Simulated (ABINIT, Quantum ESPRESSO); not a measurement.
A Quantum ESPRESSO input for a self-consistent single point of VPt2 (P1, 3 atoms in the cell) (DFT, LDA (PZ), plane waves, GBRV 1.5 ultrasoft (LDA) pseudopotentials):

```fortran
&CONTROL
   calculation = 'scf',
   prefix = 'vpt2',
   outdir = './tmp/',
   pseudo_dir = './',
   tprnfor = .true.,
   tstress = .true.,
/
&SYSTEM
   ibrav = 0,
   nat = 3,
   ntyp = 2,
   ecutwfc = 50,
   ecutrho = 400,
   occupations = 'smearing',
   smearing = 'gaussian',
   degauss = 0.0099958,
/
&ELECTRONS
   conv_thr = 1.0d-10,
/
ATOMIC_SPECIES
V     50.9415  v_lda_v1.4.uspp.F.UPF
Pt   195.0840  pt_lda_v1.4.uspp.F.UPF
ATOMIC_POSITIONS {angstrom}
V     0.03505858   -0.00999104   -0.01538227
Pt   -0.04662872    0.05897116    5.44109414
Pt    0.01157148   -0.04897826    2.77597203
K_POINTS {automatic}
5 7 8  0 0 0
CELL_PARAMETERS {angstrom}
  -1.33388800     1.86434700     4.10084400
   1.33388800    -1.86434700     4.10084400
   1.33388800     1.86434700    -4.10084400
```

### Question
Give the ABINIT input for the same structure, mesh, smearing and functional.

### Answer
This is the input that was run; spellings and numerical settings could be chosen otherwise.

```
# VPt2, JTH v2.0 LDA PAW
pp_dirpath "./"
pseudos "V.LDA_PW-JTH.xml, Pt.LDA_PW-JTH.xml"
acell 8.8780870776 8.8780870776 8.8780870776
rprim
        -0.2839218605    0.3968315697    0.8728763271
         0.2839218605   -0.3968315697    0.8728763271
         0.2839218605    0.3968315697   -0.8728763271
natom 3
ntypat 2
znucl 23 78
typat 1 2 2
xcart
        -2.4544318896    3.5042249103    7.7204037702
         2.4325674853    3.6345445728    2.5327057005
         2.5425499260    3.4305497337   -2.5036451803
ecut 30
pawecutdg 60
pawovlp -1
pawxcdev 0
occopt 7
tsmear 0.136 eV
nband 23
kptopt 1
ngkpt 5 7 8
nshiftk 1
shiftk 0 0 0
nstep 80
toldfe 1.0e-09
prtwf 0
prtden 0
```

Basis settings and potentials, where a program has them, do not carry over. This input uses DFT, LDA (PW92), plane waves, PAW (JTH v2.0 LDA PAW). LDA parametrisations can differ slightly between programs.

The starting cell comes from a database of computed structures (which also holds hypothetical and non-ambient phases and stackings), without a prior relaxation at this level. Its atoms were displaced at random from the sites of space group no. 71. For this run, on top of that: lattice scaled by 0.98.
